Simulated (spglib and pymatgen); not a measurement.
## Rb2H6Pt structure problem

```
Rb2H6Pt
1.0
    0.00000     4.26079     4.26079
    4.26079     0.00000     4.26079
    4.26079     4.26079     0.00000
Rb H Pt
2 6 1
Direct
  0.75000   0.75000   0.75000
  0.25000   0.25000   0.25000
  0.80731   0.80731   0.19269
  0.19269   0.19269   0.80731
  0.19269   0.80731   0.80731
  0.80731   0.19269   0.19269
  0.80731   0.19269   0.80731
  0.19269   0.80731   0.19269
  0.00000   0.00000   0.00000
```

Question: Compute the reciprocal basis b1, b2, b3 (a_i·b_j = 2π δ_ij).

Answer: rows in 1/Å:
```
-0.7373   0.7373   0.7373
 0.7373  -0.7373   0.7373
 0.7373   0.7373  -0.7373
```

Zone volume 1.603 Å⁻³.

Question: Reduce the Γ-centred 8×8×8 Monkhorst–Pack mesh by symmetry and time reversal: how many points are left?

Answer: 29 of 512.

Question: Give a standard band path and its points in this reciprocal basis.

Answer: Several could match; the one computed here: the path of Hinuma et al. (seekpath, lattice type cF2): Γ–X, X–U, K–Γ, Γ–L, L–W, W–X.

```
point      k1      k2      k3
-----  ------  ------  ------
Γ      0.0000  0.0000  0.0000
X      0.5000  0.0000  0.5000
U      0.6250  0.2500  0.6250
K      0.3750  0.3750  0.7500
L      0.5000  0.5000  0.5000
W      0.5000  0.2500  0.7500
```

Coordinates from mp-643101 of the Materials Project (computed, not measured). Worked out with spglib and pymatgen to 0.01 Å.
